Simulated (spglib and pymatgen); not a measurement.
## PrMg$_{2}$Cu$_{9}$: one structure

A powder of PrMg2Cu9 is hexagonal.

Simulated powder pattern, Cu Kα, λ = 1.54184 Å (kinematic, ideal powder, no thermal factors, no anomalous dispersion; the 18 strongest lines at most, above 1 %, up to 2θ = 90°):

```json
[
 {"2θ (°)": "11.04", "I/Imax (%)": "34"},
 {"2θ (°)": "23.28", "I/Imax (%)": "12"},
 {"2θ (°)": "26.43", "I/Imax (%)": "21"},
 {"2θ (°)": "34.76", "I/Imax (%)": "20"},
 {"2θ (°)": "35.78", "I/Imax (%)": "20"},
 {"2θ (°)": "37.55", "I/Imax (%)": "15"},
 {"2θ (°)": "41.55", "I/Imax (%)": "7.8"},
 {"2θ (°)": "41.95", "I/Imax (%)": "39"},
 {"2θ (°)": "42.50", "I/Imax (%)": "100"},
 {"2θ (°)": "45.03", "I/Imax (%)": "16"},
 {"2θ (°)": "45.24", "I/Imax (%)": "29"},
 {"2θ (°)": "47.59", "I/Imax (%)": "13"},
 {"2θ (°)": "49.85", "I/Imax (%)": "7.0"},
 {"2θ (°)": "58.55", "I/Imax (%)": "12"},
 {"2θ (°)": "68.05", "I/Imax (%)": "8.5"},
 {"2θ (°)": "68.91", "I/Imax (%)": "22"},
 {"2θ (°)": "75.81", "I/Imax (%)": "19"},
 {"2θ (°)": "81.63", "I/Imax (%)": "9.8"}
]
```

Task: Assign Miller indices and find the cell.

Result: Centring P, a = 5.0191 Å, b = 5.0191 Å, c = 16.0343 Å, α = 90.00°, β = 90.00°, γ = 120.00°. Lines: 11.04° (0002), 23.28° (1 0 -1 2), 26.43° (1 0 -1 3), 34.76° (1 0 -1 5), 35.78° (1 1 -2 0), 37.55° (1 1 -2 2), 41.55° (2 0 -2 0), 41.95° (2 0 -2 1), 42.50° (1 1 -2 4), 45.03° (2 0 -2 3), 45.24° (0008), 47.59° (2 0 -2 4), 49.85° (1 1 -2 6), 58.55° (2 0 -2 7), 68.05° (2 0 -2 9), 68.91° (3 0 -3 4), 75.81° (2 2 -4 0), 81.63° (1 1 -2 12). The structure behind the pattern has space group P6₃/mmc (No. 194); the lines alone need not fix it.

The structure is the DFT-relaxed one (GGA, GGA+U or r2SCAN) of Materials Project entry mp-13220. Analysis: spglib and pymatgen, 0.01 Å.
